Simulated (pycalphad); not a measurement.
Freezing of Li-Al alloys with rising Al

Computed with pycalphad from the COST 507 light-alloy database (1999), at 1 atm. The database dates from 1999; later assessments differ in places, in temperatures and in the compounds included. Amounts are mole fractions of atoms.

Scheil-Gulliver runs (no diffusion in the solid, steps of 2 K) beside full equilibrium.

```csv
alloy,liquidus (°C),"Scheil, half solid (°C)","Scheil, 80 % solid (°C)","Scheil, invariant end (°C)",liquid left at that end,equilibrium solidus (°C)
Li-2.6Al (at.%),227,at the invariant end,at the invariant end,175,0.95,175
Li-3.9Al (at.%),257,at the invariant end,at the invariant end,175,0.91,175
Li-5.2Al (at.%),281,at the invariant end,at the invariant end,175,0.86,175
```
